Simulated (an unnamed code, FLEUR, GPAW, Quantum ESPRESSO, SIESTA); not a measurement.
Li₂O (P1, 3 atoms in the cell) computed with different codes at matched settings

Self-consistent single point, at a second geometry (atoms moved at random). First geometry:

```
Li2O
1.0
    0.00000     2.30884     2.30884
    2.30884     0.00000     2.30884
    2.30884     2.30884     0.00000
Li O
2 1
Direct
  0.25000   0.25000   0.25000
  0.75000   0.75000   0.75000
  0.00000   0.00000   0.00000
```

Second geometry:
```xyz
3
Lattice="0.0000 2.3088 2.3088 2.3088 0.0000 2.3088 2.3088 2.3088 0.0000" Properties=species:S:1:pos:R:3 pbc="T T T"
Li     1.1703     1.1764     1.1812
Li     3.4412     3.4430     3.4994
O      0.0062    -0.0018    -0.0629
```

Shared settings, as the unnamed code writes them: kpoints.mp_grid.grid = 12 12 12; scf.occupations.method = fermi_dirac; scf.occupations.width = 0.0007 Ry. Potentials and cutoffs stand in the table.

| code | model | ΔF from the first geometry (meV/atom) | pressure (GPa) | largest force (eV/Å) | gap on the mesh (eV) | cutoff |
|---|---|---|---|---|---|---|
| FLEUR | PBE, all-electron FLAPW (FLEUR), scalar-relativistic valence | 9.9 | – | 0.503 | 4.957 | Kmax 4.5 1/bohr |
| Quantum ESPRESSO | PBE, SSSP 1.1.2 efficiency (PBE) pseudopotentials | 9.5 | 0.80 | 0.484 | 4.929 | 55 Ry |
| GPAW | PBE, GPAW PAW datasets PBE (gpaw-data 1.0.1) | 10.9 | – | 0.562 | 4.915 | 950 eV |
| SIESTA | GGA PBE, numerical atomic orbitals TZP, PseudoDojo PBE standard norm-conserving potentials (rewritten from UPF to PSML) | 10.4 | -0.03 | 0.526 | 5.056 | grid 400 Ry |
| unnamed code | PBE, default PAW files | 9.5 | 0.48 | 0.481 | 4.935 | default |

Size of the force on each atom (eV/Å): Sizes of forces hide their directions.

```json
[
 {"code": "FLEUR", "Li1": "0.282", "Li2": "0.394", "O3": "0.503"},
 {"code": "Quantum ESPRESSO", "Li1": "0.264", "Li2": "0.370", "O3": "0.484"},
 {"code": "GPAW", "Li1": "0.297", "Li2": "0.415", "O3": "0.562"},
 {"code": "SIESTA", "Li1": "0.285", "Li2": "0.397", "O3": "0.526"},
 {"code": "unnamed code", "Li1": "0.263", "Li2": "0.368", "O3": "0.481"}
]
```

A dash marks a value that a program does not give, or that is left out as unsure.

Gaps are read on the mesh.

The spread over the programs that give each value: ΔF from the first geometry within 1.4 meV/atom; pressure within 0.83 GPa; largest force within 0.081 eV/Å; gap on the mesh within 0.141 eV.

SIESTA uses small atom-centred bases, whose incompleteness enters pressures, forces and empty levels differently from a plane-wave cutoff. FLEUR treats all electrons, but the usual bases taken here (sphere radii, linearisation, local orbitals, empty states) were not tested for convergence, so the values are no reference for the others. The unnamed code's pressure is given at a fixed set of plane waves, as the other plane-wave codes print theirs; with its correction for the finite basis it is 0.96 GPa (the shift of 0.48 GPa shows how far the cutoff is from converged). The pressure of GPAW is left out: its cutoff lies under the one at which its stress was checked. In the gap, SIESTA (by 0.128) lies more than 0.12 eV from the median of the plane-wave programs.

The starting cell has typed, rounded lattice constants, without a prior relaxation at this level. Its lattice was rescaled by a random factor within 2.5 % of one. For this run, on top of that: atoms moved at random.

Keys are those of the unnamed code.
